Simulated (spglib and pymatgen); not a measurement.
Simulated powder pattern, Cu Kα1, λ = 1.54056 Å (kinematic, ideal powder, no thermal factors, no anomalous dispersion; the 14 strongest lines at most, above 1 %, up to 2θ = 90°):

```
2θ (°)  I/Imax (%)
------  ----------
10.55           20
15.37           19
23.02           55
24.01           20
28.60           29
33.98          100
37.61           23
41.87           17
43.46           41
43.57           25
43.71           67
44.16           35
44.30           43
54.02           28
```

**Question.** Which structure gives this pattern?
A. Nb2P5, Pnma (No. 62), a = 16.7545 Å, b = 3.3921 Å, c = 7.9323 Å, α = β = γ = 90.00°
B. Ba5P4, Cmce (No. 64), a = 16.7289 Å, b = 8.4306 Å, c = 8.5114 Å, α = β = γ = 90.00°
C. InP, P6₃mc (No. 186), a = b = 4.1681 Å, c = 6.8400 Å, α = β = 90.00°, γ = 120.00°
D. Nb5Si3, I4/mcm (No. 140), a = b = 10.0727 Å, c = 5.0912 Å, α = β = γ = 90.00°

**Answer.** A, Nb2P5, Pnma (No. 62), a = 16.7545 Å, b = 3.3921 Å, c = 7.9323 Å, α = β = γ = 90.00°

Other candidates: Nb5Si3, DFT-relaxed, Materials Project mp-567996; InP, DFT-relaxed, Materials Project mp-966800; Ba5P4, DFT-relaxed, Materials Project mp-1105231.

Coordinates from mp-27672 of the Materials Project (computed, not measured). Analysis: spglib and pymatgen, 0.01 Å.
